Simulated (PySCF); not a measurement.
A series of substituents X on one scaffold: formyl-X. Gas-phase values, no solvent. One relaxed conformer stands for each flexible species; it need not be the lowest. Strings in code marks are SMILES.

Computed with M06-2X/def2-TZVP // B3LYP-D3(BJ)/def2-TZVP (PySCF). Excitations are Tamm–Dancoff values on a coarser integration grid. The basis has no diffuse functions, so Rydberg states are missing or too high.

| species | brightest of the four lowest singlets (TDA) (eV) | S1–T1 gap (TDA) (eV) | S1 oscillator strength |
|---|---|---|---|
| X = methyl (`CC=O`) | 9.24 | 0.50 | 0.000 |
| X = methoxy | 8.51 | 0.46 | 0.002 |
| X = acetyl (`CC(=O)C=O` (O–C–C–O torsion 180°)) | – | 0.48 | 0.000 |
| X = borono | – | 0.60 | 0.000 |
| X = methylsulfinyl | – | 0.46 | 0.004 |
| X = germyl | 7.08 | 0.57 | 0.002 |
| X = selanyl (`O=C[SeH]` (O–C–Se–H torsion 180°)) | 6.77 | 0.42 | 0.000 |
| X = isocyano (`C([N+]#[C-])=O`) | 7.75 | 0.54 | 0.004 |
| X = difluoromethyl (`C(C(F)F)=O` (O–C–C–F torsion 122°)) | 9.31 | 0.55 | 0.000 |
| X = cyanomethyl (`N#CCC=O`) | – | 0.50 | 0.000 |
| X = methylamino | 8.53 | 0.42 | 0.001 |
| X = propynyl (`C(#CC)C=O`) | 6.09 | 0.50 | 0.000 |
